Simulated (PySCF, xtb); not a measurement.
Al(H)2(iPr) (C3H9Al), SMILES C[CH](C)[AlH2].

Harmonic wavenumbers (cm⁻¹) from GFN2-xTB (xtb 6.7.1) at its own minimum, in rising order: 24, 93, 132, 199, 204, 349, 453, 536, 603, 755, 893, 921, 972, 978, 1096, 1148, 1228, 1289, 1397, 1409, 1484, 1494, 1494, 1499, 1752, 1757, 2819, 2963, 2974, 2980, 2983, 2990, 2993.

Question: What does ωB97X-D3(BJ)/def2-SVP (PySCF) give at its own minimum? (An estimate is asked for; the answer gives what the named calculation found.)

Answer: 54, 182, 187, 228, 274, 345, 527, 547, 635, 807, 912, 921, 965, 992, 1124, 1188, 1247, 1317, 1403, 1417, 1468, 1485, 1486, 1494, 1936, 1938, 2998, 3037, 3038, 3115, 3115, 3138, 3139. Paired by order, the mean absolute difference is 57 cm⁻¹ and the zero-point energies are 64.1 and 66.7 kcal/mol.
